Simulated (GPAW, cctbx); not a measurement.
# Bonding in K2Pt as X-rays see it

Aim: compute the bonding part of the density of K2Pt, find which reflections carry it, and see how it biases an ordinary refinement.

The structure was built from the fluorite structure type, with a starting volume within about 10 % of a database entry's, and then relaxed; it need not be the stable form. All numbers below are calculated.

**1. Relax the structure**

The density hangs on the geometry, so cell and atoms are relaxed first, with the symmetry held. The cutoff is set higher than for the density because stress converges slowly with plane waves.

Settings: GPAW 26.7.0, PBE, 570 eV, 4×4×4 k-points, Fermi–Dirac width 0.1 eV, BFGS to 0.03 eV/Å.

```text
cell
1.0
     0.000000000    3.901162244    3.901162244
     3.901162244    0.000000000    3.901162244
     3.901162244    3.901162244    0.000000000
Pt K
1 2
Direct
0.000000000 0.000000000 0.000000000
0.250000000 0.250000000 0.250000000
0.750000000 0.750000000 0.750000000
```

```console
$ OMP_NUM_THREADS=1 gpaw python run.py > gpaw.log
```

```text
BFGS:    0       -8.827818        0.161472
BFGS:    1       -8.828872        0.154385
BFGS:    2       -8.839506        0.010447
cell  5.4213 5.4213 5.4213  60.00 60.00 60.00
volume 112.665 A^3, largest force 0.000 eV/A, largest stress 0.04 GPa
```

After 2 steps the volume has changed by -5.1 % and the energy by -0.012 eV; the largest stress left is 0.04 GPa. It took 48 s on 1 core of Intel(R) Xeon(R) Processor @ 2.80GHz (Skylake/Cascade Lake) (shared host), peak memory 0.22 GiB.

Relaxed structure: Fm-3m (no. 225), a = 7.6668 Å, b = 7.6668 Å, c = 7.6668 Å, α = 90.00°, β = 90.00°, γ = 90.00°.

| atom | mult. | x | y | z |
| --- | --- | --- | --- | --- |
| Pt1 | 4 | 0 | 0 | 0 |
| K1 | 8 | 1/4 | 3/4 | 3/4 |

**2. Density and charge transfer**

X-rays see the whole electron density, so the PAW density is rebuilt with its core regions. Subtracting spherical free atoms from the same code cancels the cores and leaves the deformation density Δρ, the part due to bonding.

Settings: PBE, 450 eV, 5×5×5 k-points, Fermi–Dirac width 0.1 eV; primitive cell of 3 atoms.

```console
$ OMP_NUM_THREADS=1 gpaw python run.py > gpaw.log
```

```text
|iter:   1|       0s |   -9.508745 | +0.12 |       |
|iter:   2|       1s |   -9.378620 | -1.14 | -1.27 |
|iter:   3|       3s |   -8.847365 | -1.43 | -1.32 |
...
|iter:   9|      12s |   -8.802327c| -6.48 | -4.12c|
|iter:  10|      14s |   -8.802327c| -7.30 | -4.66c|
|iter:  11|      15s |   -8.802327c| -7.79c| -5.42c|
```

```text
grid (54, 54, 54)  electrons 116.000  moved by bonding 0.755 e
deformation density beyond 0.5 A of the nuclei: max 0.060, min -0.127 e/A^3
atom        x       y       z   Voronoi charge  moment
Pt1    0.0000  0.0000  0.0000     -0.547       0.00
K 2    0.2500  0.2500  0.2500      0.273       0.00
K 3    0.7500  0.7500  0.7500      0.273       0.00
mean inner potential of superposed free atoms 11.912 V
total magnetic moment 0.000 muB
```

Deformation density in a plane through the shortest contact of the Pt atom at the origin, in 0.01 e/Å³ (clipped at ±99); x from -1.6 to 4.9 Å, y from 2.4 down to -2.4 Å:

```text
 -1   1  -1  -1  -1  -1  -1  -1  -1  -1  -1  -1  -1  -1  -1  -1
 -1  -1   0   0   0   0   0  -1  -1  -1  -1  -1  -1  -1  -1  -1
 -1   0   1   2   2   2   1   0  -1  -1  -1  -1  -1  -1  -1  -1
  0   2   3   4   3   3   2   1   0  -1  -1  -1  -1  -1  -1  -1
  1   3   3   5   3   2   3   2   0  -1  -1   1  -1  -1  -1  -1
  2   4   4  -7   .  -1   3   3   1  -1   2   .   1   0  -1  -1
  2   4   3   .   .  -4   4   3   1  -1   1   .   .   3  -1  -1
  2   4   3 -12   .   1   3   3   1  -1   2   .   0   0  -1  -1
  1   3   2   3   5   4   4   2   0  -1  -1  -1  -2  -1  -1  -1
  0   2   3   3   4   4   2   1   0  -1  -1  -1   0   0   1   0
  0   0   1   2   2   2   1   0  -1  -1  -1   0   2   2   3   2
 -1  -1   0   0   0   0  -1  -1  -1  -1   0   2   3   4   3   3
 -1  -1  -1  -1  -1  -2   0   0  -1   0   1   3   3   5   2   2
```

Atoms in or within 0.15 Å of the plane: Pt (0.0, 0.0), K (3.3, 0.0) Å. Dots mark points within about 0.45 Å of a nucleus; large values next to them are atomic features.

Pt gains most (-0.55 e) and K loses most (+0.27 e), as electronegativity suggests. Along the shortest contact from the Pt atom at the map's origin, Pt–K at 3.32 Å, Δρ is +0.02 e/Å³ at the midpoint and highest, +0.05, 0.89 Å from Pt (points within 0.5 Å of a nucleus left out): little piles up between the atoms. Point values carry grid noise of about 0.01 e/Å³. The run needed 11 iterations, 22 s.

**3. From the density to structure factors**

The Fourier components of Δρ, added to those of the free atoms, give the static X-ray structure factors; the Mott–Bethe relation turns them into the Fourier components V of the potential that fast electrons feel.

```text
static structure factors of the conventional cell: F in electrons, V (Mott-Bethe) in volts
   h  k  l      d  |F| table  |F| free   |F| DFT   change   |V| free  |V| DFT  change %
   1  1  1  4.4264   292.813   292.546   294.139    1.593     3.877    3.559     -8.2
   0  2  0  3.8334   160.904   160.569   161.230    0.661     0.085    0.184    116.3
   0  2  2  2.7106   383.747   383.608   383.470   -0.138     6.008    6.018      0.2
   1  3  1  2.3116   259.885   259.725   259.149   -0.576     2.841    2.872      1.1
   2  2  2  2.2132   153.193   152.959   152.253   -0.706     0.351    0.386     10.0
   0  4  0  1.9167   341.772   341.622   341.156   -0.466     4.573    4.590      0.4
   1  3  3  1.7589   239.009   238.735   238.336   -0.399     2.305    2.318      0.5
   0  4  2  1.7143   147.410   147.025   146.635   -0.389     0.388    0.400      3.0
   2  4  2  1.5650   313.165   312.995   312.747   -0.248     3.762    3.768      0.2
   3  3  3  1.4755   223.527   223.256   223.220   -0.036     1.965    1.966      0.0
   1  5  1  1.4755   223.527   223.256   222.991   -0.265     1.965    1.971      0.3
   0  4  4  1.3553   292.015   291.954   291.765   -0.189     3.214    3.218      0.1
   1  5  3  1.2959   211.178   211.020   210.965   -0.055     1.725    1.726      0.1
   2  4  4  1.2778   136.265   135.978   136.011    0.033     0.399    0.398     -0.1
```

The largest X-ray change is +1.59 e on 111, 0.5 % of |F|. For electrons V goes as (Z − F)/g², so a change of F counts against Z − F, which is small at low angle and wherever the atoms' terms cancel: |V| of 222 moves by +10.0 % (0.35 to 0.39 V) against -0.5 % in |F|. The last three rows change by 0.19 e or less, against 1.59 e at the top: the effect is concentrated at low angle. The tabulated Hartree–Fock atoms differ from the free DFT atoms by up to 0.38 e, so the choice of reference atom matters too.

**4. The functional ladder**

The same geometry is run with other functionals, to see whether the bonding signal is larger than the spread between approximations. Free atoms are LDA for LDA and PBE otherwise. Any other changed setting is in the row's label.

```
   run  ΔF 111 (e)  ΔF 222 (e)  ΔF 020 (e)  q(Pt) (e)  moved (e)  time
   PBE      +1.593      -0.706      +0.661     -0.547      0.755  22 s
   LDA      +1.508      -0.649      +0.636     -0.517      0.725  20 s
revPBE      +1.682      -0.761      +0.688     -0.574      0.795  27 s
```

At the base's settings ΔF(111) spans +1.508 to +1.682 e, a spread of 11 % of the PBE value; over the three listed reflections the spread is at most 16 %, so sign and size hold across the functionals. Times are from shared hosts.

**5. What a spherical-atom refinement makes of it**

Routine crystallography fits spherical atoms. To see the bias, intensities are simulated from tabulated atoms plus the DFT change ΔF, so that bonding alone can misfit (3766 reflections of the full sphere, merged to the counts below, to 0.5 Å, 1 % proportional noise plus counting noise, assumed isotropic U as listed, Δρ smeared by the mean U) and refined with cctbx over different ranges.

| range | data | R1 | GooF | U Pt1 (true 0.0047) | U K1 (true 0.0079) | largest shift (Å) | Δρ max, min (e/Å³) |
| --- | --- | --- | --- | --- | --- | --- | --- |
| all data | 129 | 0.0013 | 0.93 | 0.0047 | 0.0079 | 0.0000 | 0.15, -0.14 |
| low resolution, d > 0.84 | 37 | 0.0013 | 0.92 | 0.0046 | 0.0079 | 0.0000 | 0.07, -0.11 |
| high order, d < 0.75 | 81 | 0.0014 | 0.96 | 0.0047 | 0.0079 | 0.0000 | 0.14, -0.10 |
| occupancies free, d > 0.7 | 55 | 0.0012 | 0.85 | 0.0047 | 0.0079 | 0.0000 | 0.09, -0.10 |

With all data GooF is 0.93, so at this noise the bonding hardly shows; the top residual peak lies 1.58 Å from Pt and 1.74 Å from K. No U is off by more than 3 s.u. at low resolution. Symmetry fixes every coordinate, so the shifts are zero by construction. With Pt1 held at 1 and the scale free, the other occupancies refine to K1 0.999(0.001), within three s.u. of full.

**6. Answer**

Bonding moves 0.76 e in the primitive cell of K2Pt and changes the structure factors of the conventional cell in the table above by at most 1.59 e (111, 0.5 %). The shortest bond, Pt–K, has Δρ = +0.02 e/Å³ at its midpoint. At the base's settings ΔF(111) spans +1.508 to +1.682 e, a spread of 11 % of the PBE value; over the three listed reflections the spread is at most 16 %, so sign and size hold across the functionals. With all data GooF is 0.93, so at this noise the bonding hardly shows. Limits: static density, frozen cores, no spin–orbit coupling.

[Outputs are excerpts: Python notices, other lines and further rows are left out; steps that failed or that the build refused (PBEsol, TPSS) are not shown.]

[Logs are printed without paths, hosts, clocks, repeated set-up lines and the standing remarks that a program may print on its own settings, such as how far it seeks lower states.]
